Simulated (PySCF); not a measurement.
Gas-phase reaction: 2 GeHCl3 + GeH4 = 3 GeH2Cl2

Method: PySCF energies plus ideal-gas RRHO corrections (1 bar). † marks an energy on the PBE0/def2-TZVP geometry and frequencies; other levels use their own. CCSD(T) freezes the core. All species are closed-shell singlets. Ge: all electrons, no relativistic terms. CCSD(T) isn't extrapolated to the basis-set limit; its ΔH°(298 K) is 8.9 kJ in def2-SVP and 2.2 kJ in def2-TZVPP. The harmonic model lacks anharmonicity and excited electronic states, which grow with temperature; levels with a mode under 35 cm⁻¹ are left out.

| level | ΔE electronic, kJ | ΔH°(298 K), kJ | ΔS°(298 K), J/K | ΔG°(1000 K), kJ |
|---|---|---|---|---|
| CCSD(T)/def2-TZVPP† | 0 | 2 | 26 | -22 |
| M06-2X/def2-TZVP† | -7 | -5 | 26 | -30 |
| PBE/def2-TZVP† | -1 | 1 | 26 | -24 |
| PBE0/def2-QZVP† | -5 | -3 | 26 | -28 |
| PBE0/def2-TZVP | -4 | -2 | 26 | -27 |
ΔH° is lowest at M06-2X/def2-TZVP† and highest at CCSD(T)/def2-TZVPP†. No reference value is set beside these.
